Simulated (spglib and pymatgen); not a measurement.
## GdOF in P4/nmm

Space group P4/nmm, origin choice 1 (No. 129); a = b = 3.8949 Å, c = 5.5503 Å, α = β = γ = 90.00°

| atom | site | symmetry | x | y | z |
|---|---|---|---|---|---|
| Gd | 2c | 4mm | 0.5000 | 0.0000 | 0.2866 |
| O | 2b | -4m2 | 0.5000 | 0.5000 | 0.5000 |
| F | 2a | -4m2 | 0.0000 | 0.0000 | 0.0000 |

### Question
Expand the sites to the full conventional cell.

### Answer
6 atoms, in fractional coordinates:

```csv
atom,x,y,z
Gd,0.0000,0.5000,0.7134
Gd,0.5000,0.0000,0.2866
O,0.0000,0.0000,0.5000
O,0.5000,0.5000,0.5000
F,0.0000,0.0000,0.0000
F,0.5000,0.5000,0.0000
```

The structure is the DFT-relaxed one (GGA, GGA+U or r2SCAN) of Materials Project entry mp-754349. Worked out with spglib and pymatgen to 0.01 Å.
